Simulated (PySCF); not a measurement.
Gas-phase reaction: CH₃CCl₃ + Cl = 3 H + 2 CCl₂

Energies from PySCF, thermal terms from the rigid-rotor harmonic-oscillator model, ideal gas at 1 bar. † marks an energy on the PBE0/def2-TZVP geometry and frequencies. CCSD(T) freezes the core. Open shells (unrestricted): Cl (multiplicity 2), H (multiplicity 2); the rest are closed-shell singlets. Spin-orbit splitting is ignored; it lowers the true energy and changes the entropy of Cl. CCSD(T) isn't extrapolated to the basis-set limit. Warning, large T1 diagnostic: CCl₂ (CCSD(T)/def2-SVP†).

BLYP/def2-TZVP† gives ΔH°(298 K) = 1040 kJ.

**Question.** What do M06-2X/def2-TZVP†, CCSD(T)/def2-SVP†, PBE0/def2-QZVP† give?

**Answer.** M06-2X/def2-TZVP†: 1131 kJ; CCSD(T)/def2-SVP†: 1150 kJ; PBE0/def2-QZVP†: 1114 kJ. For scale, ΔH°(298 K) is 1040 kJ at this level, 1122 kJ at ωB97M-V/def2-TZVP†, and runs from 1022 to 1200 kJ over the 20 levels computed.
